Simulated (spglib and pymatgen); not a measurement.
# BaDyFe$_{4}$O$_{7}$ in I-4

Space group I-4 (No. 82); a = 6.354 Å, b = 6.354 Å, c = 9.330 Å, α = 90.00°, β = 90.00°, γ = 90.00°

| atom | site | symmetry | x | y | z |
|---|---|---|---|---|---|
| Ba | 2d | -4.. | 0.5000 | 0.0000 | 0.2500 |
| Dy | 2a | -4.. | 0.0000 | 0.0000 | 0.0000 |
| Fe | 8g | 1 | 0.0286 | 0.2408 | 0.3800 |
| O | 8g | 1 | 0.7017 | 0.1994 | 0.0235 |
| O | 4e | 2.. | 0.0000 | 0.0000 | 0.2453 |
| O | 2c | -4.. | 0.0000 | 0.5000 | 0.2500 |

Which tensor components does the point group allow?


* **Point group**: -4
* **Centre of inversion**: no
* **Chiral (Sohncke) group**: no
* **Spontaneous polarisation**: forbidden
* **Dielectric tensor**: 2 independent; non-zero ε11, ε22, ε33
* **Piezoelectric tensor**: 4 independent; non-zero d14, d15, d24, d25, d31, d32, d36
* **Elastic tensor**: 7 independent; non-zero C11, C12, C13, C16, C22, C23, C26, C33, C44, C55, C66

(Cartesian frame: a along x, b in the xy plane; Voigt indices.)

The structure is the DFT-relaxed one (GGA, GGA+U or r2SCAN) of Materials Project entry mp-1103543. By spglib and pymatgen, symprec 0.01 Å.
